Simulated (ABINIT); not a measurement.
# Worked example: self-consistent single point of CoGa (Pm-3m, 2 atoms in the cell) in ABINIT

Level of theory: PBE, norm-conserving pseudopotentials (PseudoDojo nc-sr-05 PBE standard) (plane waves; ABINIT).

Input as run:

```
# CoGa, PseudoDojo nc-sr-05 PBE standard
pp_dirpath "./"
pseudos "Ga.upf, Co.upf"
acell 2.8800000000 2.8800000000 2.8800000000 Angstrom
rprim
         1.0000000000    0.0000000000    0.0000000000
         0.0000000000    1.0000000000    0.0000000000
         0.0000000000    0.0000000000    1.0000000000
natom 2
ntypat 2
znucl 31 27
typat 1 2
xcart
         2.7212056195    2.7212056195    2.7212056195
         0.0000000000    0.0000000000    0.0000000000
ecut 48
occopt 3
tsmear 0.00367493
nband 21
kptopt 1
ngkpt 8 8 8
nshiftk 1
shiftk 0 0 0
nstep 60
tolvrs 1.0e-12
prtwf 0
prtden 0
prtvol 1
```

Log, with long lists cut:

```
 Symmetries : space group Pm -3 m (#221); Bravais cP (primitive cubic)

 -outvars: echo values of preprocessed input variables --------
            acell      5.4424112627E+00  5.4424112627E+00  5.4424112627E+00 Bohr
             ecut      4.80000000E+01 Hartree
              ixc     -101130
         kptrlatt        8    0    0      0    8    0      0    0    8
          kptrlen      4.35392901E+01
            natom           2
            nband          21
            ngfft          36      36      36
             nkpt          35
            nstep          60
             nsym          48
           ntypat           2
           occopt           3
          spgroup         221
           tolvrs      1.00000000E-12
           tsmear      3.67493000E-03 Hartree
            typat      1  2
             xred      4.9999999782E-01  4.9999999782E-01  4.9999999782E-01
                      -2.1783223558E-09 -2.1783223558E-09 -2.1783223558E-09
            znucl       31.00000   27.00000

== DATASET  1 ==================================================================

 Real(R)+Recip(G) space primitive vectors, cartesian coordinates (Bohr,Bohr^-1):
 R(1)=  5.4424113  0.0000000  0.0000000  G(1)=  0.1837421  0.0000000  0.0000000
 R(2)=  0.0000000  5.4424113  0.0000000  G(2)=  0.0000000  0.1837421  0.0000000
 R(3)=  0.0000000  0.0000000  5.4424113  G(3)=  0.0000000  0.0000000  0.1837421
 Unit cell volume ucvol=  1.6120335E+02 bohr^3
 Angles (23,13,12)=  9.00000000E+01  9.00000000E+01  9.00000000E+01 degrees

 getcut: wavevector=  0.0000  0.0000  0.0000  ngfft=  36  36  36
         ecut(hartree)=     48.000   => boxcut(ratio)=   2.12093

12 -101130 2 -1 1902                          pspcod,pspxc,lmax,lloc,mmax
     nproj     2     2     2

12 -101130 2 -1 1388                          pspcod,pspxc,lmax,lloc,mmax
     nproj     2     2     2

   1.30320746E+03                                ecore*ucvol(ha*bohr**3)

_setup2: Arith. and geom. avg. npw (full set) are    2559.131    2559.107

--- !BeginCycle
solver: {iscf: 7, nstep: 60, nline: 4, wfoptalg: 0, }
tolerances: {tolvrs: 1.00E-12, }
...

     iter   Etot(hartree)      deltaE(h)  residm     vres2
 ETOT  1  -229.06592204807    -2.291E+02 4.340E-01 3.021E+02
 ETOT  2  -229.26996561931    -2.040E-01 8.766E-02 1.058E+03
 ETOT  3  -229.45720723080    -1.872E-01 1.162E-02 2.884E+02
 ETOT  4  -229.52796132203    -7.075E-02 3.073E-03 2.365E+00
 ETOT  5  -229.52837975794    -4.184E-04 2.301E-03 2.739E-01
 ETOT  6  -229.52843716070    -5.740E-05 9.248E-04 4.871E-03
 ETOT  7  -229.52843816906    -1.008E-06 4.498E-04 5.064E-06
 ETOT  8  -229.52843816859     4.729E-10 2.495E-04 6.512E-06
 ETOT  9  -229.52843816986    -1.274E-09 2.347E-04 3.074E-09
 ETOT 10  -229.52843816986     1.705E-12 1.306E-04 2.670E-13

 At SCF step   10       vres2   =  2.67E-13 < tolvrs=  1.00E-12 =>converged.

 Cartesian components of stress tensor (hartree/bohr^3)
  sigma(1 1)= -2.57043176E-05  sigma(3 2)=  0.00000000E+00
  sigma(2 2)= -2.57043176E-05  sigma(3 1)=  0.00000000E+00
  sigma(3 3)= -2.57043176E-05  sigma(2 1)=  0.00000000E+00

 ----iterations are completed or convergence reached----

 reduced coordinates (array xred) for    2 atoms
       0.499999997822      0.499999997822      0.499999997822
      -0.000000002178     -0.000000002178     -0.000000002178
 cartesian forces (eV/Angstrom) at end:
    1     -0.00000000000000    -0.00000000000000    -0.00000000000000
    2     -0.00000000000000    -0.00000000000000    -0.00000000000000
 frms,max,avg= 0.0000000E+00 0.0000000E+00   0.000E+00  0.000E+00  0.000E+00 e/A
 length scales=  5.442411262711  5.442411262711  5.442411262711 bohr
              =  2.880000000000  2.880000000000  2.880000000000 angstroms
 Fermi (or HOMO) energy (hartree) =   0.39151   Average Vxc (hartree)=  -0.49859
 Eigenvalues (hartree) for nkpt=  35  k points:
 kpt#   1, nband= 21, wtk=  0.00195, kpt=  0.0000  0.0000  0.0000 (reduced coord)
  -3.08803   -1.73872   -1.73872   -1.73872   -0.16651   -0.16651   -0.15397   -0.15397
  -0.15397   -0.05184    0.29846    0.29846    0.36615    0.36615    0.36615    0.58263
   0.58263    0.58263    0.79502    0.79502    0.84990
      occupation numbers for kpt#   1
   2.00000    2.00000    2.00000    2.00000    2.00000    2.00000    2.00000    2.00000
   2.00000    2.00000    2.00000    2.00000    1.99799    1.99799    1.99799    0.00000
   0.00000    0.00000    0.00000    0.00000    0.00000
 prteigrs : prtvol=0 or 1, do not print more k-points.

--- !EnergyTerms
comment             : Components of total free energy in Hartree
kinetic             :  1.30863826348236E+02
hartree             :  5.63901921823326E+01
xc                  : -4.90687250685877E+01
Ewald energy        : -1.51949004266422E+02
psp_core            :  8.08424535976904E+00
local_psp           : -1.66662373160513E+02
non_local_psp       : -5.71850392847322E+01
internal            : -2.29526877889917E+02
'-kT*entropy'       : -1.56027994117634E-03
total_energy        : -2.29528438169858E+02
total_energy_eV     : -6.24578643782629E+03
band_energy         : -1.48432552263697E+01
...

-Cartesian components of stress tensor (GPa)         [Pressure=  7.5625E-01 GPa]
- sigma(1 1)= -7.56247006E-01  sigma(3 2)=  0.00000000E+00
- sigma(2 2)= -7.56247006E-01  sigma(3 1)=  0.00000000E+00
- sigma(3 3)= -7.56247006E-01  sigma(2 1)=  0.00000000E+00

 Calculation completed.
```

The run converged in 10 iterations.

The starting cell has typed, rounded lattice constants, without a prior relaxation at this level. Spin polarisation is off.

Cost on one core of a shared machine: roughly 60 s.
